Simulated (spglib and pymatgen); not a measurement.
The cell below is in an arbitrary setting: basis, origin, orientation and order of atoms are not standard.

```yaml
crystal:
  lattice:
    - [5.21218, -4.69578, -4.11373]
    - [-4.46642, 10.26093, -1.29394]
    - [6.55602, 0.25402, 8.01665]
  atoms:
    - { symbol: Co, position: [0.95397, 0.56565, 0.70025] }
    - { symbol: Co, position: [0.29213, 0.40381, 0.10347] }
    - { symbol: I, position: [0.04953, 0.66121, 0.97472] }
    - { symbol: I, position: [0.88448, 0.24629, 0.16254] }
    - { symbol: I, position: [0.19657, 0.30825, 0.82900] }
    - { symbol: I, position: [0.36162, 0.72317, 0.64118] }
    - { symbol: I, position: [0.66063, 0.77231, 0.27344] }
    - { symbol: I, position: [0.38474, 0.24629, 0.16254] }
    - { symbol: I, position: [0.86136, 0.72317, 0.64118] }
    - { symbol: I, position: [0.58547, 0.19715, 0.53028] }
    - { symbol: K, position: [0.17687, 0.28855, 0.47076] }
    - { symbol: K, position: [0.53970, 0.15138, 0.85112] }
    - { symbol: K, position: [0.70640, 0.81808, 0.95260] }
    - { symbol: K, position: [0.06923, 0.68091, 0.33296] }
```

Question: What is the symmetry of this crystal? Give space group, standard cell and sites.

Answer: Monoclinic, point group 2/m, Pearson symbol mP14; the primitive cell holds 14 atoms. Sites, in one of the equivalent choices of origin:

Space group P2₁/m (No. 11); a = 7.7955 Å, b = 8.1326 Å, c = 9.6946 Å, α = γ = 90.00°, β = 108.29°

```
atom  site  symmetry       x       y       z
----  ----  --------  ------  ------  ------
K       2e         m  0.7826  0.2500  0.4493
K       2e         m  0.2651  0.7500  0.0689
Co      2e         m  0.2175  0.2500  0.2984
I       2e         m  0.3964  0.2500  0.5729
I       4f         1  0.0009  0.5001  0.2393
I       2e         m  0.4160  0.2500  0.1284
```

Structure: Materials Project mp-1211977, relaxed with DFT. (spglib and pymatgen; tolerance 0.01 Å.)
